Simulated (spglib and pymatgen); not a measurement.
# Ru₃W structure problem

Space group P6₃/mmc (No. 194); a = b = 5.471 Å, c = 4.354 Å, α = β = 90.00°, γ = 120.00°

```
atom  site  symmetry       x       y       z
----  ----  --------  ------  ------  ------
Ru      6h       mm2  0.1663  0.3326  0.2500
W       2d      -6m2  0.6667  0.3333  0.2500
```

Q: List the strongest reflections for Ag Kα radiation (λ = 0.560885 Å).

A: Simulated powder pattern, Ag Kα, λ = 0.560885 Å (kinematic, ideal powder, no thermal factors, no anomalous dispersion; the 30 strongest lines at most, above 1 %, up to 2θ = 30°):

| 2θ (°) | I/Imax (%) | hkl |
|---|---|---|
| 6.79 | 2.8 | (1 0 -1 0) |
| 10.04 | 7.7 | (1 0 -1 1) |
| 11.77 | 3.6 | (1 1 -2 0) |
| 13.60 | 24 | (2 0 -2 0) |
| 14.80 | 25 | (0002) |
| 15.49 | 100 | (2 0 -2 1) |
| 18.95 | 2.4 | (1 1 -2 2) |
| 19.50 | 3.2 | (2 1 -3 1) |
| 20.15 | 16 | (2 0 -2 2) |
| 23.32 | 1.0 | (1 0 -1 3) |
| 23.66 | 19 | (2 2 -4 0) |
| 25.34 | 1.1 | (3 0 -3 2) |
| 25.76 | 1.6 | (3 1 -4 1) |
| 26.19 | 21 | (2 0 -2 3) |
| 27.39 | 3.1 | (4 0 -4 0) |
| 28.02 | 23 | (2 2 -4 2) |
| 28.40 | 16 | (4 0 -4 1) |
| 28.80 | 1.1 | (2 1 -3 3) |
| 29.86 | 3.1 | (0004) |

Structure: Materials Project mp-862655, relaxed with DFT. Analysis: spglib and pymatgen, 0.01 Å.
